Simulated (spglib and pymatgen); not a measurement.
Space group P-3m1 (No. 164); a = 6.0161 Å, b = 6.0161 Å, c = 7.8132 Å, α = 90.00°, β = 90.00°, γ = 120.00°

| atom | site | symmetry | x | y | z |
|---|---|---|---|---|---|
| K | 2d | 3m. | 0.6667 | 0.3333 | 0.2974 |
| Rb | 1a | -3m. | 0.0000 | 0.0000 | 0.0000 |
| Ho | 1b | -3m. | 0.0000 | 0.0000 | 0.5000 |
| V | 2d | 3m. | 0.3333 | 0.6667 | 0.2519 |
| O | 2d | 3m. | 0.3333 | 0.6667 | 0.0360 |
| O | 6i | .m. | 0.1739 | 0.3478 | 0.3300 |

Problem. Expand the sites to the full conventional cell.

Solution. 14 atoms, in fractional coordinates:

| atom | x | y | z |
|---|---|---|---|
| K | 0.3333 | 0.6667 | 0.7026 |
| K | 0.6667 | 0.3333 | 0.2974 |
| Rb | 0.0000 | 0.0000 | 0.0000 |
| Ho | 0.0000 | 0.0000 | 0.5000 |
| V | 0.3333 | 0.6667 | 0.2519 |
| V | 0.6667 | 0.3333 | 0.7481 |
| O | 0.3333 | 0.6667 | 0.0360 |
| O | 0.6667 | 0.3333 | 0.9640 |
| O | 0.1739 | 0.3478 | 0.3300 |
| O | 0.1739 | 0.8261 | 0.3300 |
| O | 0.3478 | 0.1739 | 0.6700 |
| O | 0.6522 | 0.8261 | 0.3300 |
| O | 0.8261 | 0.1739 | 0.6700 |
| O | 0.8261 | 0.6522 | 0.6700 |

Structure: Materials Project mp-1211709, relaxed with DFT. Analysis: spglib and pymatgen, 0.01 Å.
